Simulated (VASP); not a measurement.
# SnPHO3: formation energy of a vacancy on the Sn site, part 5 of 11

Aim: the formation energy and local structure of a vacancy on the Sn site in SnPHO3. The start is a cell from a database of measured crystal structures.

VASP 6.6.1, plane waves and PAW; the level of theory is named at each step.

So far. Step 2 (Going on with the relaxation): The run ended after 3 ionic steps, 0.001 eV below its first step, once forces and stress met EDIFFG = -0.03. Step 3 (Relax the host again, on a new basis): The start already met the threshold, so nothing moved.

### 5. The supercell without the defect

Level of this step: PBE; plane waves and PAW (Sn, P, O, H) (VASP).

System of this step: SnPHO3. Symmetry: Cc, No. 9, monoclinic system. Conventional cell: a = 7.230 Å, b = 12.832 Å, c = 4.803 Å, α = 90.00°, β = 119.44°, γ = 90.00°. Nearest to Sn lie 3 O at 2.16 to 2.21 Å. Nearest to P lie 1 H at 1.41 Å and 3 O at 1.54 to 1.55 Å. Nearest to O lie 1 P at 1.55 Å and 1 Sn at 2.18 Å. Nearest to O lie 1 P at 1.54 Å and 1 Sn at 2.16 Å. Nearest to O lie 1 P at 1.54 Å and 1 Sn at 2.21 Å. Nearest to H lie 1 P at 1.41 Å. Farther neighbours and most contacts between anions are not listed.

The same cell, mesh and cutoff without the defect give the energy to subtract and, in a gapped host, the band edges to count from, so that most errors cancel.

INCAR

```
SYSTEM = SnPHO3
PREC = Normal
ENCUT = 400
EDIFF = 1E-05
NELM = 120
ISMEAR = 0
SIGMA = 0.05
LREAL = Auto
ALGO = Fast
GGA = PE
NBANDS = 80
LORBIT = 11
LWAVE = .FALSE.
LCHARG = .FALSE.
NCORE = 4
```

POSCAR

```
SnPHO3
1.0
    3.6147155195     -6.4159571026      0.0421523445
    3.6147155195      6.4159571026      0.0421523445
   -4.8189914708      0.0000000000      8.3093267874
Sn P O H
4 4 12 4
Direct
    0.9788492551      0.2596444239      0.2947026334
    0.9788492551      0.2596444239      0.7947026334
    0.2596444239      0.9788492551      0.0447026334
    0.2596444239      0.9788492551      0.5447026334
    0.3542087327      0.6350912921      0.1927662596
    0.3542087327      0.6350912921      0.6927662597
    0.6350912921      0.3542087327      0.4427662596
    0.6350912921      0.3542087327      0.9427662596
    0.2034608402      0.5950686064      0.2868263010
    0.2034608402      0.5950686064      0.7868263010
    0.5950686064      0.2034608402      0.0368263010
    0.5950686064      0.2034608402      0.5368263010
    0.4269757330      0.8542924035      0.1635240176
    0.4269757330      0.8542924035      0.6635240176
    0.8542924035      0.4269757330      0.4135240175
    0.8542924035      0.4269757330      0.9135240176
    0.2398534359      0.4086556293      0.0415803927
    0.2398534359      0.4086556293      0.5415803927
    0.4086556293      0.2398534359      0.2915803927
    0.4086556293      0.2398534359      0.7915803927
    0.5700941596      0.6930854885      0.2921653958
    0.5700941596      0.6930854885      0.7921653958
    0.6930854885      0.5700941596      0.0421653958
    0.6930854885      0.5700941596      0.5421653958
```

KPOINTS

```
Automatic mesh
0
Gamma
2 2 2
0 0 0
```

The projector-augmented-wave data sets are Sn, P, O and H (PBE family, release 64).

Launch:

```bash
> mpirun -np 4 vasp_std
```

The program printed:

```text
[banner, memory and clock lines left out]
running    4 mpi-ranks, on    1 nodes
 distrk:  each k-point on    4 cores,    1 groups
 distr:  one band on    4 cores,    1 groups

 POSCAR found type information on POSCAR SnP O H
 POSCAR found :  4 types and      24 ions
 LDA part: xc-table for (Slater+PW92), standard interpolation
 POSCAR, INCAR and KPOINTS ok, starting setup
 FFT: planning ... GRIDC
 FFT: planning ... GRID_SOFT
 FFT: planning ... GRID
 WAVECAR not read
 entering main loop
       N       E                     dE             d eps       ncg     rms          rms(c)
DAV:   1     0.640514498998E+03    0.64051E+03   -0.45658E+04   968   0.100E+03
DAV:   2    -0.974253043638E+02   -0.73794E+03   -0.70390E+03  1200   0.258E+02
DAV:   3    -0.165218891156E+03   -0.67794E+02   -0.67006E+02  1160   0.826E+01
DAV:   4    -0.166633512721E+03   -0.14146E+01   -0.14040E+01  1216   0.120E+01
DAV:   5    -0.166681848676E+03   -0.48336E-01   -0.48238E-01  1200   0.190E+00    0.408E+01
RMM:   6    -0.147106891198E+03    0.19575E+02   -0.66001E+01  1073   0.240E+01    0.182E+01
RMM:   7    -0.147188534723E+03   -0.81644E-01   -0.71750E+00  1186   0.708E+00    0.839E+00
RMM:   8    -0.147000363555E+03    0.18817E+00   -0.10144E+00  1202   0.359E+00    0.126E+00
RMM:   9    -0.147021120444E+03   -0.20757E-01   -0.28113E-01  1326   0.137E+00    0.513E-01
RMM:  10    -0.147029820565E+03   -0.87001E-02   -0.65301E-02  1278   0.677E-01    0.326E-01
RMM:  11    -0.147030037618E+03   -0.21705E-03   -0.97177E-03  1253   0.319E-01    0.110E-01
RMM:  12    -0.147030227429E+03   -0.18981E-03   -0.33228E-03  1258   0.177E-01    0.341E-02
RMM:  13    -0.147030353952E+03   -0.12652E-03   -0.88598E-04  1392   0.822E-02    0.320E-02
RMM:  14    -0.147030350803E+03    0.31491E-05   -0.12517E-04  1233   0.336E-02    0.132E-02
RMM:  15    -0.147030351218E+03   -0.41530E-06   -0.31412E-05  1015   0.162E-02
   1 F= -.14703035E+03 E0= -.14703035E+03  d E =-.121698E-10
```

Elapsed: 10 s, on 4 MPI ranks of Intel Xeon 6975P-C (Granite Rapids), shared host; peak memory 0.6 GiB; 39 s of CPU time.

OUTCAR, selected parts (step 5):

```text
   k-points           NKPTS =      6   k-points in BZ     NKDIM =      6   number of bands    NBANDS=     80

   ENCUT  =  400.0 eV  29.40 Ry    5.42 a.u.  12.01 12.01 15.66*2*pi/ulx,y,z

   NELECT =     112.0000    total number of electrons

 E-fermi :   1.0991

 k-point     1 :       0.0000    0.0000    0.0000
  band No.  band energies     occupation
    ...
     52      -0.3612      2.00000
     53       0.1644      2.00000
     54       0.2058      2.00000
     55       0.2058      2.00000
     56       0.8784      2.00000
     57       4.7282      0.00000
     58       4.7282      0.00000
     59       4.8248      0.00000
     60       5.7328      0.00000
     61       6.1232      0.00000
    ...

  Total       -6.9800427     -7.0182830     -6.9568287      0.0000000      0.0000000     -0.0204703
  in kB      -28.8210646    -28.9789612    -28.7252123      0.0000000      0.0000000     -0.0845232
  external PRESSURE =     -28.8417460 kB  Pullay stress =       0.0000000 kB

 POSITION                                       TOTAL-FORCE (eV/Angst)
 -----------------------------------------------------------------------------------
      3.05663     -4.61439      2.50099         0.030331      0.014665      0.022885
      0.64714     -4.61439      6.65565         0.030331      0.014665      0.022885
      4.26138      4.61439      0.42365         0.030331     -0.014665      0.022885
      1.85188      4.61439      4.57832         0.030331     -0.014665      0.022885
      2.64710      1.80213      1.64346        -0.018775     -0.000251     -0.028500
      0.23760      1.80213      5.79812        -0.018775     -0.000251     -0.028500
      1.44235     -1.80213      3.72079        -0.018775      0.000251     -0.028500
     -0.96714     -1.80213      7.87545        -0.018775      0.000251     -0.028500
      1.50424      2.51254      2.41699         0.003678     -0.021043      0.001996
     -0.90525      2.51254      6.57166         0.003678     -0.021043      0.001996
      2.70899     -2.51254      0.33966         0.003678      0.021043      0.001996
      0.29950     -2.51254      4.49433         0.003678      0.021043      0.001996
      3.84340      2.74165      1.41278         0.002128      0.001483     -0.007763
      1.43390      2.74165      5.56745         0.002128      0.001483     -0.007763
      2.63865     -2.74165      3.49011         0.002128     -0.001483     -0.007763
      0.22916     -2.74165      7.64478         0.002128     -0.001483     -0.007763
      2.14380      1.08303      0.37284        -0.018159      0.026816      0.007654
     -0.26570      1.08303      4.52750        -0.018159      0.026816      0.007654
      0.93905     -1.08303      2.45017        -0.018159     -0.026816      0.007654
     -1.47044     -1.08303      6.60484        -0.018159     -0.026816      0.007654
      3.15809      0.78911      2.48094         0.000797     -0.015817      0.003728
      0.74860      0.78911      6.63561         0.000797     -0.015817      0.003728
      4.36284     -0.78911      0.40361         0.000797      0.015817      0.003728
      1.95334     -0.78911      4.55828         0.000797      0.015817      0.003728
 -----------------------------------------------------------------------------------
    total drift:                                0.006935      0.000000     -0.015054

  FREE ENERGIE OF THE ION-ELECTRON SYSTEM (eV)
  ---------------------------------------------------
  free  energy   TOTEN  =      -147.0303512180 eV

  energy  without entropy=     -147.0303512180  energy(sigma->0) =     -147.03035122

[... 2 parts as in an earlier step ...]

[... 13 further parts left out ...]
```

Numbers from this step:

```yaml
electronic_cycles: 15
electrons: 112
free_energy_toten: -147.0304 eV
fermi_energy: 1.099 eV
gap_on_the_k_mesh: 3.850 eV
```

No direct gap is given, since this cell folds other wave vectors onto the zone centre.

At this cutoff and mesh the cell shows a pressure of -2.9 GPa, where the relaxation had removed it. It comes from the smaller basis, the coarser mesh or a moment that this cell holds.

The perfect cell has a gap of 3.85 eV on this mesh, with its valence-band top at 0.878 eV, and charged states follow.

### 6. Reference Sn

This step: PBE; plane waves and PAW (Sn) (VASP 6.6.1).

System of this step: Sn. It takes space group I4_1/amd (No. 141, tetragonal). The conventional cell has a = 5.820 Å, b = 5.820 Å, c = 3.178 Å, α = 90.00°, β = 90.00°, γ = 90.00°. Nearest to Sn lie 6 Sn at 3.02 to 3.18 Å.

The reference for Sn is its crystal, relaxed at the cutoff of the large cell.

INCAR

```
SYSTEM = Sn
PREC = Normal
ENCUT = 400
EDIFF = 1E-05
NELM = 120
ISMEAR = 1
SIGMA = 0.1
LREAL = Auto
ALGO = Fast
GGA = PE
NBANDS = 10
LORBIT = 11
LWAVE = .FALSE.
LCHARG = .FALSE.
KPAR = 4
IBRION = 2
NSW = 25
ISIF = 3
EDIFFG = -0.02
POTIM = 0.4
```

POSCAR

```
Sn
1.0
   -2.9100000000      2.9100000000      1.5888600000
    2.9100000000     -2.9100000000      1.5888600000
    2.9100000000      2.9100000000     -1.5888600000
Sn
2
Direct
    0.0000000000      0.0000000000      0.0000000000
    0.2500000000      0.7500000000      0.5000000000
```

KPOINTS

```
Automatic mesh
0
Gamma
10 10 10
0 0 0
```

Potentials, in the order of the species: Sn (PBE family, release 64).

Launch:

```bash
> mpirun -np 4 vasp_std
```

The program printed:

```text
[banner, memory and clock lines left out]
running    4 mpi-ranks, on    1 nodes
 distrk:  each k-point on    1 cores,    4 groups
 distr:  one band on    1 cores,    1 groups

 POSCAR found type information on POSCAR Sn
 POSCAR found :  1 types and       2 ions
|                                                                             |
|               ----> ADVICE to this user running VASP <----                  |
|                                                                             |
|     You have a (more or less) 'small supercell' and for smaller cells       |
|     it is recommended to use the reciprocal-space projection scheme!        |
|     The real-space optimization is not efficient for small cells and it     |
|     is also less accurate ...                                               |
|     Therefore, set LREAL=.FALSE. in the INCAR file.                         |
|                                                                             |

 LDA part: xc-table for (Slater+PW92), standard interpolation
 POSCAR, INCAR and KPOINTS ok, starting setup
 FFT: planning ... GRIDC
 FFT: planning ... GRID_SOFT
 FFT: planning ... GRID
 WAVECAR not read
 entering main loop
       N       E                     dE             d eps       ncg     rms          rms(c)
DAV:   1     0.102612522364E+02    0.10261E+02   -0.25442E+03  2040   0.487E+02
DAV:   2    -0.711749721641E+01   -0.17379E+02   -0.16942E+02  2884   0.686E+01
DAV:   3    -0.760606609652E+01   -0.48857E+00   -0.48501E+00  2548   0.114E+01
DAV:   4    -0.760815472455E+01   -0.20886E-02   -0.20882E-02  2562   0.848E-01
DAV:   5    -0.760816074121E+01   -0.60167E-05   -0.60167E-05  2448   0.456E-02    0.258E+00
RMM:   6    -0.758235223360E+01    0.25809E-01   -0.37657E-03  2040   0.460E-01    0.155E+00
RMM:   7    -0.756482283288E+01    0.17529E-01   -0.12759E-02  2040   0.867E-01    0.880E-02
RMM:   8    -0.756514515630E+01   -0.32232E-03   -0.17150E-03  2040   0.328E-01    0.191E-02
RMM:   9    -0.756515900472E+01   -0.13848E-04   -0.87596E-05  2026   0.808E-02    0.753E-03
RMM:  10    -0.756516445792E+01   -0.54532E-05   -0.15900E-05  1613   0.331E-02
   1 F= -.75651645E+01 E0= -.75649813E+01  d E =-.756516E+01
 curvature:   0.00 expect dE= 0.000E+00 dE for cont linesearch  0.000E+00
 trial: gam= 0.00000 g(F)=  0.336E-49 g(S)=  0.563E-01 ort = 0.000E+00 (trialstep = 0.100E+01)
 search vector abs. value=  0.563E-01
 bond charge predicted
       N       E                     dE             d eps       ncg     rms          rms(c)
DAV:   1    -0.761397103611E+01   -0.48812E-01   -0.89074E-01  2230   0.469E+00    0.623E-01
RMM:   2    -0.759912550705E+01    0.14846E-01   -0.73273E-03  2040   0.570E-01    0.359E-01
RMM:   3    -0.759094956890E+01    0.81759E-02   -0.10869E-02  2040   0.606E-01    0.455E-02
RMM:   4    -0.759108376126E+01   -0.13419E-03   -0.58521E-04  2040   0.170E-01    0.337E-02
RMM:   5    -0.759109289473E+01   -0.91335E-05   -0.62280E-05  2034   0.600E-02
   2 F= -.75910929E+01 E0= -.75910170E+01  d E =-.259284E-01
[... from here on, the cycles between the ionic steps are left out ...]
   3 F= -.75911255E+01 E0= -.75910426E+01  d E =-.259611E-01
   4 F= -.75921657E+01 E0= -.75922337E+01  d E =-.104021E-02
   5 F= -.75921732E+01 E0= -.75921438E+01  d E =-.104766E-02
   6 F= -.75929339E+01 E0= -.75931304E+01  d E =-.180834E-02
   7 F= -.75929376E+01 E0= -.75931299E+01  d E =-.181208E-02
   8 F= -.75929356E+01 E0= -.75931230E+01  d E =-.181004E-02
   9 F= -.75929732E+01 E0= -.75931737E+01  d E =-.376161E-04
 trial-energy change:   -0.000038  1 .order    0.000003   -0.000123    0.000129
 step:   0.9100(harm=  0.6389)  dis= 0.00000  next Energy=    -7.592992 (dE=-0.563E-04)
 bond charge predicted
       N       E                     dE             d eps       ncg     rms          rms(c)
DAV:   1    -0.759299633662E+01   -0.23654E-04   -0.26416E-04  2200   0.824E-02    0.100E-02
RMM:   2    -0.759299156833E+01    0.47683E-05   -0.20129E-06  1039   0.956E-03
  10 F= -.75929916E+01 E0= -.75931875E+01  d E =-.559944E-04
 curvature:  -0.27 expect dE=-0.172E-05 dE for cont linesearch -0.357E-06
 trial: gam= 0.00000 g(F)=  0.144E-47 g(S)=  0.628E-05 ort =-0.112E-04 (trialstep = 0.123E+01)
 search vector abs. value=  0.628E-05
 reached required accuracy - stopping structural energy minimisation
```

It took 13 s on 4 MPI ranks; peak memory 0.59 GiB; 49 s of CPU time.

Parts of OUTCAR (step 6):

```text
   k-points           NKPTS =    102   k-points in BZ     NKDIM =    102   number of bands    NBANDS=     10

   ENCUT  =  400.0 eV  29.40 Ry    5.42 a.u.   7.19  7.19  7.19*2*pi/ulx,y,z

   NELECT =       8.0000    total number of electrons

 E-fermi :   4.8882

 k-point     1 :       0.0000    0.0000    0.0000
  band No.  band energies     occupation
      1      -5.9602      2.00000
      2       0.9205      2.00000
      3       2.9284      2.00000
      4       2.9284      2.00000
      5       7.8284      0.00000
      6      10.7267      0.00000
      7      10.7267      0.00000
      8      11.6939      0.00000
      9      11.8077      0.00000
    ...

  Total       -0.0032437     -0.0032437      0.0174533      0.0000000      0.0000000      0.0000000
  in kB       -0.0916676     -0.0916676      0.4932384      0.0000000      0.0000000      0.0000000
  external PRESSURE =       0.1033011 kB  Pullay stress =       0.0000000 kB

 POSITION                                       TOTAL-FORCE (eV/Angst)
 -----------------------------------------------------------------------------------
      0.00000      0.00000      0.00000         0.000000     -0.000000     -0.000000
      2.98169     -0.00000      0.79711        -0.000000      0.000000      0.000000
 -----------------------------------------------------------------------------------
    total drift:                               -0.000000      0.000000     -0.000000

  FREE ENERGIE OF THE ION-ELECTRON SYSTEM (eV)
  ---------------------------------------------------
  free  energy   TOTEN  =        -7.5929915683 eV

  energy  without entropy=       -7.5935794849  energy(sigma->0) =       -7.59318754

[... 1 part as in an earlier step ...]

[... 15 further parts left out ...]
```

The run keeps the 16 symmetry operations of its start, so it cannot find a distortion of lower symmetry.

Relaxation path:

```tsv
step	energy less that of the first step (eV)	largest force (eV/Å)	pressure (GPa)	volume (Å³)
1	0.0000	0.0000	2.90	53.82
2	-0.0259	0.0000	-0.13	56.91
3	-0.0260	0.0000	-0.07	56.83
4	-0.0270	0.0000	-0.06	56.82
5	-0.0270	0.0000	-0.04	56.80
6	-0.0278	0.0000	-0.12	56.82
7	-0.0278	0.0000	-0.11	56.81
8	-0.0278	0.0000	-0.11	56.81
9	-0.0278	0.0000	0.12	56.64
10	-0.0278	0.0000	0.01	56.69
```

```tsv
conventional cell, symmetrised	before	after	change
a (Å)	5.820	5.963	+2.5 %
b (Å)	5.820	5.963	+2.5 %
c (Å)	3.178	3.188	+0.3 %
volume (Å³/atom)	26.91	28.35	+5.3 %
```

Final coordinates:

```cif
data_structure
_symmetry_space_group_name_H-M 'P 1'
_symmetry_Int_Tables_number 1
_cell_length_a 4.5080
_cell_length_b 4.5080
_cell_length_c 4.5080
_cell_angle_alpha 97.184
_cell_angle_beta 97.184
_cell_angle_gamma 138.580
_cell_volume 56.69
loop_
_atom_site_label
_atom_site_type_symbol
_atom_site_fract_x
_atom_site_fract_y
_atom_site_fract_z
_atom_site_occupancy
Sn1 Sn 0.00000 0.00000 0.00000 1
Sn2 Sn 0.25000 0.75000 0.50000 1
```

This step gave:

```yaml
electronic_cycles: 40
electrons: 8
free_energy_toten: -7.593 eV
energy_at_zero_smearing: -7.593 eV
fermi_energy: 4.888 eV
labelled_metallic_from_the_levels_on_this_mesh: yes
```

The run ended after 10 ionic steps, 0.028 eV below its first step, once forces and stress met EDIFFG = -0.02.

Energy at zero smearing: -7.59319 eV.

[end of part 5 of 11]

[Lines on the potential files, build, host, timing and source positions are cut from VASP's logs without a mark.]

[Logs are printed without paths, hosts, clocks, repeated set-up lines and the standing remarks that a program may print on its own settings, such as how far it seeks lower states.]

[Hosts, paths, dates, database ids (printed as entryN), source tags and the programs' standing remarks are cut or masked in the printed files.]

[In band tables of VASP the shares of atoms and orbitals are scaled to a sum of 1 inside the atoms' spheres.]

[Runs that stopped without an error message from VASP are left out.]
